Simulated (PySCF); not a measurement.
Sn(OH)3(SiH3) (H6O3SiSn), SMILES [OH][Sn]([OH])([OH])[SiH3]. Heavy atoms are numbered as in [OH:1][Sn:2]([OH:3])([OH:4])[SiH3:5]. Hydrogens are named by the atom that carries them.

Geometry: PBE0-D3(BJ)/def2-SVP. The structure was generated by enumeration; whether it is a known compound was not checked. The def2 effective core potentials stand for the cores of Sn; spin–orbit coupling is left out. Other conformers were not sampled.

Method: r2SCAN/def2-TZVP (PySCF).

ESP charges are fitted to the potential on shells at 1.4 to 2.0 van der Waals radii. Atomic charges (e), one atom of each kind:

```tsv
atom	ESP fit	Löwdin
O1 (OH)	?	-0.34
Sn2	?	0.46
Si5 (SiH3)	0.08	0.15
H on O1	0.41	0.16
H on Si5	?	-0.02
```

Problem. Some entries are withheld; supply them. (The exact figures need the calculation; the answer reports its results.)

Solution. 
- O1 (OH), ESP fit: -0.75
- Sn2, ESP fit: 0.98
- H on Si5, ESP fit: -0.01
